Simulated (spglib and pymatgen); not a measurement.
Total pair distribution g(r) of the ideal crystal, all pairs weighted alike, broadened by a Gaussian of σ = 0.08 Å:

| r (Å) | g(r) |
|---|---|
| 2.5 | 0.00 |
| 2.6 | 0.02 |
| 2.7 | 0.32 |
| 2.8 | 1.98 |
| 2.9 | 4.64 |
| 3.0 | 3.91 |
| 3.1 | 2.18 |
| 3.2 | 1.31 |
| 3.3 | 1.10 |
| 3.4 | 1.83 |
| 3.5 | 2.71 |
| 3.6 | 1.71 |
| 3.7 | 0.73 |
| 3.8 | 0.19 |
| 3.9 | 0.02 |
| 4.0 | 0.00 |
| 4.1 | 0.01 |
| 4.2 | 0.16 |
| 4.3 | 0.59 |
| 4.4 | 0.90 |
| 4.5 | 0.71 |
| 4.6 | 0.25 |
| 4.7 | 0.19 |
| 4.8 | 0.55 |
| 4.9 | 1.10 |
| 5.0 | 1.10 |
| 5.1 | 0.69 |
| 5.2 | 1.29 |
| 5.3 | 2.12 |
| 5.4 | 2.15 |
| 5.5 | 1.77 |
| 5.6 | 1.72 |
| 5.7 | 1.54 |
| 5.8 | 1.03 |
| 5.9 | 0.72 |
| 6.0 | 0.72 |

Problem. Which structure gives this pair distribution?
A. ZrTiSe4, P2/m (No. 10), a = 6.3979 Å, b = 3.6794 Å, c = 6.6608 Å, α = γ = 90.00°, β = 90.21°
B. Zr5Ti5Pb6, Amm2 (No. 38), a = 5.6570 Å, b = 14.3014 Å, c = 8.5437 Å, α = β = γ = 90.00°
C. Zr3Ti2Si3, P6₃/mcm (No. 193), a = b = 7.7943 Å, c = 5.3279 Å, α = β = 90.00°, γ = 120.00°
D. Zr(TiH2)2, Fd-3m, origin choice 1 (No. 227), a = b = c = 8.1312 Å, α = β = γ = 90.00°

Solution. B, Zr5Ti5Pb6, Amm2 (No. 38), a = 5.6570 Å, b = 14.3014 Å, c = 8.5437 Å, α = β = γ = 90.00°

Other candidates: Zr(TiH2)2, DFT-relaxed, Materials Project mp-690799; Zr3Ti2Si3, DFT-relaxed, Materials Project mp-1215386; ZrTiSe4, DFT-relaxed, Materials Project mp-570062.

Structure: Materials Project mp-1216998, relaxed with DFT. Analysis: spglib and pymatgen, 0.01 Å.
